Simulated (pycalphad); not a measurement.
All values are pycalphad results on the COST 507 light-alloy database (1999) (1 atm), not direct measurements. The database dates from 1999; later assessments differ in places, in temperatures and in the compounds included. Kinetics are ignored, which matters at the lower temperatures.

Molar enthalpy of Al-13.61W (wt.%) in equilibrium (SER reference):

| T (K) | H (kJ/mol) | phases |
|---|---|---|
| 1850 | 57.53 | LIQUID |
| 1775 | 55.15 | LIQUID |
| 1700 | 52.77 | LIQUID |
| 1625 | 50.40 | LIQUID |
| 1550 | 48.02 | LIQUID |
| 1475 | 45.64 | LIQUID |
| 1400 | 42.81 | LIQUID + AL4W |
| 1325 | 39.65 | LIQUID + AL4W |
| 1250 | 36.84 | LIQUID + AL4W |
| 1175 | 34.22 | LIQUID + AL4W |
| 1100 | 31.46 | LIQUID + AL5W |
| 1025 | 29.00 | LIQUID + AL5W |
| 950 | 24.80 | LIQUID + AL12W |
| 875 | 14.76 | FCC_A1 + AL12W |
| 800 | 12.39 | FCC_A1 + AL12W |
| 725 | 10.13 | FCC_A1 + AL12W |
| 650 | 7.95 | FCC_A1 + AL12W |
| 575 | 5.83 | FCC_A1 + AL12W |
| 500 | 3.78 | FCC_A1 + AL12W |

Cooling from 1475 K to 875 K, across the freezing range, releases 30.9 kJ/mol, or 1010 J/g. The slope is 32 J/(mol K) in the liquid and 32 J/(mol K) just below the solidus, where it includes any heat of precipitation. Liquidus 1428 K, solidus 934 K. Changes were sought between steps of 75 K, so a narrower field can be missed.

Database names, with the compositions (at.%) that they take in these runs: AL4W: Al 80 W 20; AL5W: Al 83 W 17; AL12W: Al 92 W 8. FCC_A1 is fcc.
